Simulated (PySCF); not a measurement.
Gas-phase reaction: 2 GeHCl + GeCl4 + 4 H ⇌ 3 GeH2Cl2

Energies from PySCF, thermal terms from the rigid-rotor harmonic-oscillator model, ideal gas at 1 bar. † marks an energy on the PBE0/def2-TZVP geometry and frequencies. MP2 and CCSD(T) freeze the core. Open shells (unrestricted): H (multiplicity 2); the rest are closed-shell singlets. B3LYP is the form with VWN-RPA correlation. Ge: all electrons, no relativistic terms. GeHCl: computed as isolated molecules; such fragments, hydroxides, amides, oligomers or adducts are transient or little studied in the gas. MP2 isn't extrapolated to the basis-set limit; its ΔH°(298 K) is -1064.4 kJ in def2-SVP and -1101.9 kJ in def2-TZVPP. CCSD(T) isn't extrapolated to the basis-set limit; its ΔH°(298 K) is -1082.7 kJ in def2-SVP and -1128.8 kJ in def2-TZVPP. The harmonic model lacks anharmonicity and excited electronic states, which grow with temperature; levels with a mode under 35 cm⁻¹ are left out.

ΔH° and ΔS° at 298 K: B3LYP/def2-TZVP† -1085 kJ, -434 J/K; CCSD(T)/def2-SVP† -1083 kJ, -434 J/K; CCSD(T)/def2-TZVPP† -1129 kJ, -434 J/K; MP2/def2-TZVPP† -1102 kJ, -434 J/K.

With the heat capacities included, give log10 K (1 bar) at 600, 1000, 1400, 1600, 1800 K from B3LYP/def2-TZVP†, CCSD(T)/def2-SVP†, CCSD(T)/def2-TZVPP†, MP2/def2-TZVPP†.


```
T (K)  B3LYP/def2-TZVP†  CCSD(T)/def2-SVP†  CCSD(T)/def2-TZVPP†  MP2/def2-TZVPP†
-----  ----------------  -----------------  -------------------  ---------------
600                71.3               71.1                 75.1             72.7
1000               32.9               32.8                 35.2             33.8
1400               16.4               16.3                 18.0             17.0
1600               11.2               11.1                 12.6             11.8
1800                7.2                7.1                  8.5              7.7
```
